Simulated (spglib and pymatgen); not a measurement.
Simulated powder pattern, Co Kα, λ = 1.79026 Å (kinematic, ideal powder, no thermal factors, no anomalous dispersion; the 14 strongest lines at most, above 1 %, up to 2θ = 90°):

```tsv
2θ (°)	I/Imax (%)
13.08	12
26.33	33
28.95	16
31.18	100
34.60	45
38.95	19
49.61	42
49.87	38
57.26	26
59.99	17
62.12	7.9
72.99	14
76.74	14
81.68	15
```

**Question.** To which candidate does the pattern belong?
(A) CsYbS2, P6₃/mmc (No. 194), a = b = 4.2465 Å, c = 15.7190 Å, α = β = 90.00°, γ = 120.00°
(B) CsYbF3, Pm-3m (No. 221), a = b = c = 4.5088 Å, α = β = γ = 90.00°
(C) Cs2YbCl4, I4/mmm (No. 139), a = b = 5.4043 Å, c = 17.4145 Å, α = β = γ = 90.00°
(D) LaYbS3, Cmcm (No. 63), a = 4.0630 Å, b = 13.9578 Å, c = 8.8723 Å, α = β = γ = 90.00°

**Answer.** A, CsYbS2, P6₃/mmc (No. 194), a = b = 4.2465 Å, c = 15.7190 Å, α = β = 90.00°, γ = 120.00°

Other candidates: Cs2YbCl4, DFT-relaxed, Materials Project mp-1078265; CsYbF3, DFT-relaxed, Materials Project mp-8398; LaYbS3, DFT-relaxed, Materials Project mp-8215.

The structure is the DFT-relaxed one (GGA, GGA+U or r2SCAN) of Materials Project entry mp-1080087. Worked out with spglib and pymatgen to 0.01 Å.
